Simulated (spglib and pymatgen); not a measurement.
Space group I-42d (No. 122); a = b = 5.3376 Å, c = 10.6448 Å, α = β = γ = 90.00°

```
atom  site  symmetry       x       y       z
----  ----  --------  ------  ------  ------
Be      4b      -4..  0.0000  0.0000  0.5000
Si      4a      -4..  0.0000  0.0000  0.0000
As      8d       .2.  0.2500  0.2334  0.3750
```

The cell is strained by +2 % along [110]; perpendicular directions and fractional coordinates are kept.

Question: What space group results, and how do the sites split?

Answer: Orthorhombic, point group mm2 (order 4, from 8), Pearson symbol oF32. Sites in one of the equivalent settings:

Space group Fdd2 (No. 43); a = 7.5485 Å, b = 7.6995 Å, c = 10.6448 Å, α = 90.00°, β = 90.00°, γ = 90.00°

| atom | site | symmetry | x | y | z |
|---|---|---|---|---|---|
| Be | 8a | ..2 | 0.2500 | 0.2500 | 0.0000 |
| Si | 8a | ..2 | 0.0000 | 0.0000 | 0.2500 |
| As | 16b | 1 | 0.0083 | 0.2583 | 0.1250 |

The structure is the DFT-relaxed one (GGA, GGA+U or r2SCAN) of Materials Project entry mp-1009087. By spglib and pymatgen, symprec 0.01 Å.
